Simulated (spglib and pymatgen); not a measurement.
Ba2ZrInO6: one structure

The cell below is in an arbitrary setting: basis, origin, orientation and order of atoms are not standard.

```xyz
10
Lattice="-3.4543 -4.4689 -2.1809 3.3862 -7.8678 -6.0507 2.2700 -5.5856 -0.5547" Properties=species:S:1:pos:R:3 pbc="T T T"
Ba     1.2082   -10.4220    -3.8335
Ba     4.6284   -12.1214    -5.7684
In     1.1911   -13.5061    -5.8914
O      2.9096    -8.1747    -2.7285
O      2.9270   -14.3686    -6.8734
O      1.7749   -11.5339    -6.5918
O      0.0905    -7.6248    -3.5294
O      3.4760    -9.3330    -5.5178
O      1.7916    -5.4240    -2.4553
Zr     1.2252    -7.3378    -1.7756
```

### Question
Find the space group, the conventional cell and the occupied Wyckoff positions.

### Answer
Cubic, point group m-3m, Pearson symbol cF40; the primitive cell holds 10 atoms. Sites, in one of the equivalent choices of origin:

Space group Fm-3m (No. 225); a = 8.563 Å, b = 8.563 Å, c = 8.563 Å, α = 90.00°, β = 90.00°, γ = 90.00°

```csv
atom,site,symmetry,x,y,z
Ba,8c,-43m,0.2500,0.2500,0.2500
Zr,4b,m-3m,0.5000,0.5000,0.5000
In,4a,m-3m,0.0000,0.0000,0.0000
O,24e,4m.m,0.0000,0.0000,0.2538
```

Coordinates from mp-1228073 of the Materials Project (computed, not measured). (spglib and pymatgen; tolerance 0.01 Å.)
